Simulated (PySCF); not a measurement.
A structure optimised at PBE-D3(BJ)/def2-SVP, used in a PySCF frequency run:

```
Si
Cl 1 2.0704
I 1 2.4556 2 108.85
I 1 2.4556 2 108.85 3 -120.00
I 1 2.4556 2 108.85 4 -120.00
```

### Question
Write its SMILES, formula and point group.

### Answer
Cl[Si](I)(I)I, ClI3Si, C3v

### Question
What are its rotational constants (standard atomic weights)?

### Answer
0.38817, 0.38817, 0.24580 GHz
